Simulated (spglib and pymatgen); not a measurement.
# VO₂: one structure

```
VO2
1.0
    9.12774     0.00000     0.00000
    0.00000     3.03614     0.00000
    0.00000     0.00000     4.81356
V O
4 8
Direct
  0.63585   0.25000   0.42534
  0.36415   0.75000   0.57466
  0.86415   0.75000   0.92534
  0.13585   0.25000   0.07466
  0.51651   0.75000   0.28981
  0.48349   0.25000   0.71019
  0.98349   0.25000   0.78981
  0.01651   0.75000   0.21019
  0.23806   0.75000   0.87864
  0.76194   0.25000   0.12136
  0.26194   0.25000   0.37864
  0.73806   0.75000   0.62136
```

### Question
Compute the reciprocal basis b1, b2, b3 (a_i·b_j = 2π δ_ij).

### Answer
rows in 1/Å:
```
0.6884  0.0000  0.0000
0.0000  2.0695  0.0000
0.0000  0.0000  1.3053
```

Zone volume 1.859 Å⁻³.

### Question
How many irreducible k-points remain of a Γ-centred 6×14×10 mesh, with time reversal?

### Answer
192 of 840.

The structure is the DFT-relaxed one (GGA, GGA+U or r2SCAN) of Materials Project entry mp-20974. By spglib and pymatgen, symprec 0.01 Å.
